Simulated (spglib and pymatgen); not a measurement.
**Sr₂HoReO₆: one structure**

This cell was written in a non-standard basis with a shifted origin.

```
Sr2HoReO6
1.0
   -8.32931    -8.32931    -8.32931
    0.00000     4.16466     4.16466
    4.16466     4.16466     0.00000
Ho O Re Sr
1 6 1 2
Direct
  0.06623   0.48379   0.09404
  0.80284   0.95701   0.56726
  0.80284   0.48379   0.56726
  0.32962   0.01057   0.09404
  0.32962   0.48379   0.62082
  0.32962   0.01057   0.62082
  0.80284   0.95701   0.09404
  0.56623   0.48379   0.09404
  0.31623   0.48379   0.09404
  0.81623   0.48379   0.09404
```

Question: Reduce this cell to its standard setting and name the space group.

Answer: Cubic, point group m-3m, Pearson symbol cF40; the primitive cell holds 10 atoms. Sites, in one of the equivalent choices of origin:

Space group Fm-3m (No. 225); a = b = c = 8.3293 Å, α = β = γ = 90.00°

| atom | site | symmetry | x | y | z |
|---|---|---|---|---|---|
| Sr | 8c | -43m | 0.2500 | 0.2500 | 0.2500 |
| Ho | 4b | m-3m | 0.5000 | 0.5000 | 0.5000 |
| Re | 4a | m-3m | 0.0000 | 0.0000 | 0.0000 |
| O | 24e | 4m.m | 0.0000 | 0.0000 | 0.2366 |

Coordinates from mp-7888 of the Materials Project (computed, not measured). Worked out with spglib and pymatgen to 0.01 Å.
